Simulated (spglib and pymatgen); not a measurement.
```cif
data_Sn32Ta16
_chemical_formula_sum 'Ta16 Sn32'
_space_group_name_H-M_alt 'Fddd :1'
_space_group_IT_number 70
_space_group_name_Hall 'F 2 2 -1d'
_cell_length_a 5.68100
_cell_length_b 9.83796
_cell_length_c 19.23021
_cell_angle_alpha 90.000
_cell_angle_beta 90.000
_cell_angle_gamma 90.000
loop_
_atom_site_label
_atom_site_type_symbol
_atom_site_symmetry_multiplicity
_atom_site_Wyckoff_symbol
_atom_site_fract_x
_atom_site_fract_y
_atom_site_fract_z
_atom_site_occupancy
Ta1 Ta 16 g 0.00000 0.00000 0.37288 1
Sn1 Sn 16 f 0.00000 0.33187 0.00000 1
Sn2 Sn 16 g 0.00000 0.00000 0.08135 1
```

Problem. List the strongest reflections for neutron radiation (λ = 1.5401 Å).

Solution. Simulated powder pattern, neutron, λ = 1.5401 Å (kinematic, ideal powder, no thermal factors, coherent scattering alone; the 30 strongest lines at most, above 1 %, up to 2θ = 90°):

| 2θ (°) | d (Å) | I/Imax (%) | hkl |
|---|---|---|---|
| 31.81 | 2.810 | 15 | (131) |
| 32.84 | 2.724 | 26 | (202) |
| 33.33 | 2.685 | 23 | (026) |
| 34.50 | 2.597 | 37 | (133) |
| 36.49 | 2.460 | 38 | (220)+(040) |
| 37.37 | 2.404 | 11 | (008) |
| 37.45 | 2.399 | 47 | (117) |
| 39.39 | 2.285 | 6.8 | (135) |
| 41.18 | 2.190 | 100 | (224)+(044) |
| 46.27 | 1.960 | 11 | (119) |
| 56.90 | 1.616 | 10 | (062) |
| 57.21 | 1.608 | 17 | (246) |
| 57.99 | 1.589 | 15 | (333) |
| 60.01 | 1.540 | 21 | (317) |
| 60.01 | 1.540 | 22 | (157) |
| 62.29 | 1.489 | 28 | (1 3 11) |
| 65.67 | 1.420 | 18 | (400) |
| 65.68 | 1.420 | 35 | (260) |
| 71.88 | 1.312 | 21 | (1 3 13) |
| 75.67 | 1.255 | 12 | (426) |
| 77.03 | 1.237 | 10 | (2 0 14) |
| 77.53 | 1.230 | 8.0 | (440) |
| 78.07 | 1.223 | 14 | (268) |
| 78.12 | 1.222 | 16 | (357) |
| 78.13 | 1.222 | 14 | (177) |
| 80.16 | 1.196 | 21 | (3 3 11) |
| 80.52 | 1.192 | 23 | (444) |
| 80.53 | 1.191 | 13 | (084) |
| 88.61 | 1.102 | 8.6 | (1 1 17) |
| 89.03 | 1.098 | 17 | (3 3 13) |

Coordinates from mp-567982 of the Materials Project (computed, not measured). Worked out with spglib and pymatgen to 0.01 Å.
